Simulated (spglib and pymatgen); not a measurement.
**Al3Cr: one structure**

```cif
data_Al6Cr2
_chemical_formula_sum 'Al6 Cr2'
_space_group_name_H-M_alt 'I4/mmm'
_space_group_IT_number 139
_space_group_name_Hall '-I 4 2'
_cell_length_a 3.79883
_cell_length_b 3.79883
_cell_length_c 8.04288
_cell_angle_alpha 90.000
_cell_angle_beta 90.000
_cell_angle_gamma 90.000
loop_
_atom_site_label
_atom_site_type_symbol
_atom_site_symmetry_multiplicity
_atom_site_Wyckoff_symbol
_atom_site_fract_x
_atom_site_fract_y
_atom_site_fract_z
_atom_site_occupancy
Al1 Al 4 d 0.00000 0.50000 0.25000 1
Al2 Al 2 b 0.00000 0.00000 0.50000 1
Cr1 Cr 2 a 0.00000 0.00000 0.00000 1
```

Q: List the strongest reflections for Ag Kα radiation (λ = 0.560885 Å).

A: Simulated powder pattern, Ag Kα, λ = 0.560885 Å (kinematic, ideal powder, no thermal factors, no anomalous dispersion; the 30 strongest lines at most, above 1 %, up to 2θ = 30°):

| 2θ (°) | I/Imax (%) | hkl |
|---|---|---|
| 8.00 | 4.5 | (002) |
| 9.37 | 13 | (101) |
| 11.99 | 3.3 | (110) |
| 14.43 | 100 | (112) |
| 14.71 | 3.6 | (103) |
| 16.03 | 19 | (004) |
| 16.98 | 31 | (200) |
| 18.80 | 1.6 | (202) |
| 19.43 | 2.8 | (211) |
| 20.07 | 1.3 | (114) |
| 22.54 | 1.6 | (213) |
| 23.44 | 23 | (204) |
| 24.10 | 10 | (220) |
| 27.04 | 14 | (116) |
| 28.20 | 24 | (312) |
| 29.09 | 11 | (224) |

Structure: Materials Project mp-867780, relaxed with DFT. Analysis: spglib and pymatgen, 0.01 Å.
